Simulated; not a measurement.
We look at the energy of configuration A over configuration B. The value is E(A) − E(B).

Cell A: a slab of composition Ti18AgN18 built on Ti (hcp, P6₃/mmc) (0001), with 18 atoms on that crystal's sites, 37 atoms, hexagonal cell of 8.82 Å (67.4 Å²), symmetry P3m1 within 0.02 Å, 5.2 Å thick under 16 Å of vacuum, in-plane vectors held at the crystal's; planes from bottom to top: Ti9 | N9 | Ti9 | N9 | Ag, its two faces unlike (dipole correction applied); foreign atoms: three times N bound to 6 Ti at 1.96–2.38 Å; three times N bound to 3 Ti at 1.89 Å; three times N bound to 3 Ti at 1.88–1.90 Å; three times N bound to 6 Ti at 1.95–2.36 Å; AgN3 bound through N to 3 Ti at 1.89–2.01 Å; three times N bound to 6 Ti at 1.93–2.25 Å; partly filled levels (a metallic host or states in the gap) with PBE; spin state with PBE: run without spin, k-point mesh 5×5×1.
```
CELL_PARAMETERS angstrom
      8.81874     0.00000     0.00000
     -4.40937     7.63725     0.00000
      0.00000     0.00000    21.03822
ATOMIC_POSITIONS crystal
  Ti 0.12265 0.22799 0.38446
  N  0.99888 0.00112 0.42837
  Ti 0.22551 0.11467 0.50586
  N  0.11031 0.22182 0.54537
  Ti 0.11209 0.55752 0.38472
  N  0.99888 0.33109 0.42837
  Ti 0.22551 0.44417 0.50586
  N  0.11043 0.55419 0.54418
  Ti 0.11209 0.88791 0.38472
  N  0.99708 0.66520 0.42986
  Ti 0.22222 0.77778 0.50685
  N  0.11043 0.88957 0.54418
  Ti 0.44665 0.22664 0.37710
  N  0.33480 0.00292 0.42986
  Ti 0.55583 0.11467 0.50586
  N  0.44559 0.22451 0.54692
  Ti 0.44665 0.55335 0.37710
  N  0.33480 0.33406 0.43453
  Ti 0.55556 0.44444 0.49433
  N  0.44559 0.55441 0.54692
  Ti 0.44248 0.88791 0.38472
  N  0.33480 0.66520 0.42986
  Ti 0.55583 0.77449 0.50586
  N  0.44581 0.88957 0.54418
  Ti 0.77201 0.22799 0.38446
  N  0.66891 0.00112 0.42837
  Ti 0.88889 0.11111 0.50536
  N  0.77818 0.22182 0.54537
  Ti 0.77336 0.55335 0.37710
  N  0.66594 0.33406 0.43453
  Ti 0.88533 0.44417 0.50586
  N  0.77549 0.55441 0.54692
  Ti 0.77201 0.87735 0.38446
  N  0.66594 0.66520 0.43453
  Ti 0.88533 0.77449 0.50586
  N  0.77818 0.88969 0.54537
  Ag 0.55556 0.44444 0.62567
```

Cell B: a slab of composition Ti18AgN18 built on Ti (hcp, P6₃/mmc) (0001), with 18 atoms on that crystal's sites, 37 atoms, hexagonal cell of 8.82 Å (67.4 Å²), symmetry P3m1 within 0.02 Å, 5.1 Å thick under 16 Å of vacuum, in-plane vectors held at the crystal's; planes from bottom to top: Ti9 | N9 | Ti9 | N9 | Ag; foreign atoms: six times N bound to 6 Ti at 1.95–2.32 Å; AgN3 bound through N to 3 Ti at 1.88–1.94 Å; three times N bound to 3 Ti at 1.89–1.91 Å; N bound to 6 Ti at 1.96–2.36 Å; N bound to 6 Ti at 2.02–2.20 Å; three times N bound to 3 Ti at 1.89 Å and others; partly filled levels (a metallic host or states in the gap) with PBE; spin state with PBE: run without spin, k-point mesh 5×5×1.
```yaml
crystal:
  lattice:
    - [8.81874, 0.00000, 0.00000]
    - [-4.40937, 7.63725, 0.00000]
    - [0.00000, 0.00000, 20.87300]
  atoms:
    - { symbol: Ti, position: [0.11748, 0.22541, 0.38260] }
    - { symbol: N, position: [0.00172, 0.00196, 0.43461] }
    - { symbol: Ti, position: [0.22255, 0.11176, 0.50574] }
    - { symbol: N, position: [0.11109, 0.22221, 0.55082] }
    - { symbol: Ti, position: [0.11188, 0.55479, 0.38457] }
    - { symbol: N, position: [0.00172, 0.33309, 0.43461] }
    - { symbol: Ti, position: [0.22255, 0.44412, 0.50574] }
    - { symbol: N, position: [0.11170, 0.55497, 0.54830] }
    - { symbol: Ti, position: [0.11188, 0.89042, 0.38457] }
    - { symbol: N, position: [0.00000, 0.66667, 0.43092] }
    - { symbol: Ti, position: [0.22272, 0.77803, 0.50957] }
    - { symbol: N, position: [0.11170, 0.89006, 0.54830] }
    - { symbol: Ti, position: [0.44126, 0.22541, 0.38260] }
    - { symbol: N, position: [0.33357, 0.00196, 0.43461] }
    - { symbol: Ti, position: [0.55437, 0.11230, 0.50982] }
    - { symbol: N, position: [0.44445, 0.22221, 0.55082] }
    - { symbol: Ti, position: [0.44126, 0.54919, 0.38260] }
    - { symbol: N, position: [0.33333, 0.33333, 0.43870] }
    - { symbol: Ti, position: [0.55491, 0.44412, 0.50574] }
    - { symbol: N, position: [0.44445, 0.55557, 0.55082] }
    - { symbol: Ti, position: [0.43958, 0.88645, 0.38838] }
    - { symbol: N, position: [0.33357, 0.66495, 0.43461] }
    - { symbol: Ti, position: [0.55437, 0.77541, 0.50982] }
    - { symbol: N, position: [0.44513, 0.88923, 0.54915] }
    - { symbol: Ti, position: [0.78021, 0.22709, 0.38838] }
    - { symbol: N, position: [0.66667, 0.00000, 0.43124] }
    - { symbol: Ti, position: [0.89126, 0.11230, 0.50982] }
    - { symbol: N, position: [0.77743, 0.22154, 0.54915] }
    - { symbol: Ti, position: [0.77625, 0.55479, 0.38457] }
    - { symbol: N, position: [0.66471, 0.33309, 0.43461] }
    - { symbol: Ti, position: [0.88864, 0.44394, 0.50957] }
    - { symbol: N, position: [0.77661, 0.55497, 0.54830] }
    - { symbol: Ti, position: [0.78021, 0.88645, 0.38838] }
    - { symbol: N, position: [0.66471, 0.66495, 0.43461] }
    - { symbol: Ti, position: [0.88864, 0.77803, 0.50957] }
    - { symbol: N, position: [0.77743, 0.88923, 0.54915] }
    - { symbol: Ag, position: [0.33333, 0.33333, 0.62828] }
```

Plane-wave PAW calculations with the program, its PAW set soft_1, cutoff 420 eV, 500 eV for r2SCAN. The structures are at rest with PBE, within the held lattices; other levels are single points on them. Neutral cells; Fermi-Dirac smearing of at most 0.10 eV in the solids, energies taken to zero width. The lattices are those relaxed with PBE or held as stated, so at other levels the solids can be strained, which adds to the spread. Larger cells are relaxed from a start prepared with the learned potential CHGNet, on a coarser mesh till forces fall under 0.03 eV/Å, which some starts already meet. A dispersion term (D3(BJ), or D4 for r2SCAN) was computed beside these levels and is taken off wherever the name lacks it. Space groups of crystals are read within 0.01 Å. Nuclei at rest; no vibrational terms. No structure search was made; lower ones may exist. No correction for cell size. Cell A has symmetry P3m1 within 0.02 Å and got no random move, so less symmetric positions, which may lie lower, weren't tried. Cell B has symmetry P3m1 within 0.02 Å and got no random move, so less symmetric positions, which may lie lower, weren't tried.

Task: What value does r2SCAN give?

Result: -0.05 eV for A less B, too close to call.

Task: List the value at the remaining levels and say how far they part.

Result: 
```json
[
 {"Functional": "PBE", "value (eV)": "-0.12", "less r2SCAN": "-0.07"}
]
```

The levels shown span 0.07 eV, from PBE (-0.12) to r2SCAN (-0.05).
